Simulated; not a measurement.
Data:

```
VGe
1.0
    3.10090     0.00000     0.00000
    0.00000     3.10090     0.00000
    0.00000     0.00000     3.10090
V Ge
1 1
Direct
  0.00000   0.00000   0.00000
  0.50000   0.50000   0.50000
```

**Question.** What is the symmetry of this crystal? Give space group, standard cell and sites.

**Answer.** Cubic, point group m-3m, Pearson symbol cP2, CsCl type structure; the primitive cell holds 2 atoms. Sites, in one of the equivalent choices of origin:

Space group Pm-3m (No. 221); a = b = c = 3.1009 Å, α = β = γ = 90.00°

```csv
atom,site,symmetry,x,y,z
V,1a,m-3m,0.0000,0.0000,0.0000
Ge,1b,m-3m,0.5000,0.5000,0.5000
```

The structure was relaxed: PBE, magnetic, in a state not proven the lowest, no dispersion term. This is a model phase: the elements were set into a structure type, and it need not exist. Worked out with spglib and pymatgen to 0.01 Å.
